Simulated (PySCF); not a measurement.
Constitutional and geometric isomers with formula C2H3NO. All species are isolated molecules in the gas phase. One relaxed conformer stands for each flexible species; it need not be the lowest. Strings in code marks are SMILES.

Computed with PBE-D3(BJ)/def2-TZVP // B3LYP-D3(BJ)/def2-TZVP (PySCF 2.14.0). All candidates: neutral, multiplicity 1. 

HOMO–LUMO gap: 2.68 eV
HOMO: -6.22 eV
LUMO: -3.54 eV

Name which member has these values.
(A) `C=NC=O` (C–N–C–O torsion 67°)
(B) `N=C=CO`
(C) `[H]/N=C/C=O` (N–C–C–O torsion 180°)
(D) `[H]/N=C1/CO1`

C, `[H]/N=C/C=O` (N–C–C–O torsion 180°). The others give `N=C=CO`: 2.94 eV, -4.91 eV, -1.97 eV; `C=NC=O` (C–N–C–O torsion 67°): 3.47 eV, -6.17 eV, -2.71 eV; `[H]/N=C1/CO1`: 5.99 eV, -6.66 eV, -0.67 eV
